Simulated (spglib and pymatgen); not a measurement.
```cif
data_Gd3In
_chemical_formula_sum 'Gd3 In1'
_space_group_name_H-M_alt 'Pm-3m'
_space_group_IT_number 221
_space_group_name_Hall '-P 4 2 3'
_cell_length_a 4.89018
_cell_length_b 4.89018
_cell_length_c 4.89018
_cell_angle_alpha 90.000
_cell_angle_beta 90.000
_cell_angle_gamma 90.000
loop_
_atom_site_label
_atom_site_type_symbol
_atom_site_symmetry_multiplicity
_atom_site_Wyckoff_symbol
_atom_site_fract_x
_atom_site_fract_y
_atom_site_fract_z
_atom_site_occupancy
Gd1 Gd 3 c 0.00000 0.50000 0.50000 1
In1 In 1 a 0.00000 0.00000 0.00000 1
```

Question: Describe the stacking of atomic layers parallel to (110) and the surface mesh of an ideal cut.

Answer: Surface mesh 4.890 Å × 6.916 Å, angle 90.0°, area 33.82 Å². The stacking repeats (up to a lateral shift) every 3.458 Å. Layers (atoms within 0.1 Å grouped), per mesh:

| layer | height (Å) | atoms | gap to next (Å) |
|---|---|---|---|
| 1 | 0.00 | Gd2 | 1.73 |
| 2 | 1.73 | In Gd | 1.73 |

The structure is the DFT-relaxed one (GGA, GGA+U or r2SCAN) of Materials Project entry mp-1184479. Analysis: spglib and pymatgen, 0.01 Å.
